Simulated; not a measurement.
**Converging the k-point mesh at a smearing width of 0.05 eV: Tl (P-3m1, 2 atoms in the cell)**

```
Tl
1.0
    1.72481    -2.98746     0.00000
    1.72481     2.98746     0.00000
    0.00000     0.00000     5.50344
Tl
2
Cartesian
  1.72481   0.99582   1.42586
  1.72481  -0.99582   4.12758
```

Method of the run: PBE (plane waves, PAW).

Base settings: basis.ecutwfc = 420 eV; kpoints.mp_grid.grid = 11 11 6; hamiltonian.xc = pbe; hamiltonian.pseudopotentials = {kind: paw} (the program's default PAW files); scf.occupations.method = gaussian; scf.occupations.width = 0.1 eV.

In this ladder: scf.occupations.width = 0.05 eV.

The second cell is the first with its lattice scaled by 0.98.

The count of work is k-points × plane waves × bands × iterations; it is no time. 

The starting cell has typed, rounded lattice constants, without a prior relaxation at this level. Its lattice was rescaled by up to half a per cent. One atom was moved a little off its site on purpose. In the base run, with a pressure of about 4 GPa the cell is away from its equilibrium volume at this level. The program's pressure includes its estimate of the finite-basis (Pulay) stress.

| kpoints.mp_grid.grid | free energy less the last step's (meV/atom) | energy of the compressed cell less the first (meV/atom) | pressure (GPa) | largest difference of a force vector from the last step's (eV/Å) | count of work / last |
|---|---|---|---|---|---|
| 4 4 2 | 55.77 | 74.88 | 5.49 | 0.026 | 0.0089 |
| 5 5 3 | 12.04 | 53.76 | 3.66 | 0.055 | 0.013 |
| 6 6 3 | 21.26 | 50.84 | 3.41 | 0.044 | 0.019 |
| 7 7 4 | 34.19 | 53.93 | 3.69 | 0.175 | 0.031 |
| 8 8 5 | 16.33 | 55.70 | 3.86 | 0.006 | 0.045 |
| 10 10 6 | -4.15 | 51.21 | 3.44 | 0.009 | 0.080 |
| 12 12 7 | 2.65 | 52.40 | 3.54 | 0.011 | 0.12 |
| 15 15 8 | 1.16 | 52.75 | 3.58 | 0.001 | 0.21 |
| 18 18 10 | -0.38 | 53.02 | 3.61 | 0.003 | 0.37 |
| 21 21 12 | -0.13 | 52.74 | 3.58 | 0.006 | 0.58 |
| 26 26 14 | 0.00 | 52.77 | 3.59 | 0.000 | 1.0 |

Coarsest kpoints.mp_grid.grid that holds the energy of the compressed cell less the first within 0.5 meV/atom of the last step, with all finer ones: 12 12 7, at 0.12 of the last step's count of work; the step before is off by 1.6 meV/atom.

Coarsest kpoints.mp_grid.grid that holds the forces within 0.02 eV/Å of the last step, with all finer ones: 8 8 5, at 0.045 of the last step's count of work; the step before is off by 0.17 eV/Å.

Coarsest kpoints.mp_grid.grid that holds the free energy within 1 meV/atom of the last step, with all finer ones: 18 18 10, at 0.37 of the last step's count of work; the step before is off by 1.2 meV/atom.

The energy difference between the two cells stays within 1 meV/atom of the last step's from 12 12 7 on, the total only from 18 18 10 on: much of the error is common to both cells and cancels.

Keys are those of the program.
